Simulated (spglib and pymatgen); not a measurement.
Space group P6₃/mmc (No. 194); a = b = 5.089 Å, c = 16.884 Å, α = β = 90.00°, γ = 120.00°

| atom | site | symmetry | x | y | z |
|---|---|---|---|---|---|
| Rb | 2a | -3m. | 0.0000 | 0.0000 | 0.0000 |
| Rb | 2d | -6m2 | 0.6667 | 0.3333 | 0.2500 |

Problem. Decompose the zone-centre vibrations into irreducible representations and say which are IR or Raman active.

Solution. Point group 6/mmm, 4 atoms in the primitive cell, 12 modes. Γ = B1g + E2g + 2A2u + B2u + 2E1u + E2u. Acoustic: A2u + E1u. IR active: A2u + E1u. Raman active: E2g. Silent: B1g + B2u + E2u. (Labels as in phonopy's character tables, standard setting.)

Coordinates from mp-604321 of the Materials Project (computed, not measured). By spglib and pymatgen, symprec 0.01 Å.
